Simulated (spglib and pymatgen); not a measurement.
# Dy2Si5Rh3: a form to analyse

An unreduced description of a crystal follows.

```
CELL_PARAMETERS angstrom
     -9.89227     0.00000     5.76088
     -4.94614     5.80956     2.88044
     -4.94614     5.80956    -2.88044
ATOMIC_POSITIONS crystal
  Dy 0.09803 0.33537 0.41246
  Dy 0.29697 0.40069 0.87566
  Dy 0.56123 0.37217 0.37566
  Dy 0.83377 0.36389 0.91246
  Rh 0.16653 0.03903 0.25312
  Rh 0.69750 0.61803 0.39406
  Rh 0.44659 0.97891 0.75312
  Rh 0.94841 0.75715 0.53500
  Rh 0.22847 0.69703 0.03500
  Rh 0.69750 0.11803 0.89406
  Si 0.19750 0.61803 0.39406
  Si 0.47611 0.56081 0.89406
  Si 0.43385 0.73759 0.48632
  Si 0.64567 0.81395 0.98632
  Si 0.96115 0.99847 0.80180
  Si 0.91889 0.17525 0.39406
  Si 0.91889 0.67525 0.89406
  Si 0.74933 0.92211 0.30180
  Si 0.47611 0.06081 0.39406
  Si 0.19750 0.11803 0.89406
```

Problem. What is the symmetry of this crystal? Give space group, standard cell and sites.

Solution. Orthorhombic, point group mmm, Pearson symbol oI40; the primitive cell holds 20 atoms. Sites, in one of the equivalent choices of origin:

Space group Ibam (No. 72); a = 9.8923 Å, b = 11.6191 Å, c = 5.7609 Å, α = 90.00°, β = 90.00°, γ = 90.00°

| atom | site | symmetry | x | y | z |
|---|---|---|---|---|---|
| Dy | 8j | ..m | 0.2684 | 0.1321 | 0.0000 |
| Si | 8j | ..m | 0.3423 | 0.3941 | 0.0000 |
| Si | 8g | .2. | 0.0000 | 0.2214 | 0.2500 |
| Si | 4b | 222 | 0.0000 | 0.5000 | 0.2500 |
| Rh | 4a | 222 | 0.0000 | 0.0000 | 0.2500 |
| Rh | 8j | ..m | 0.1091 | 0.3600 | 0.0000 |

The structure is the DFT-relaxed one (GGA, GGA+U or r2SCAN) of Materials Project entry mp-14245. (spglib and pymatgen; tolerance 0.01 Å.)
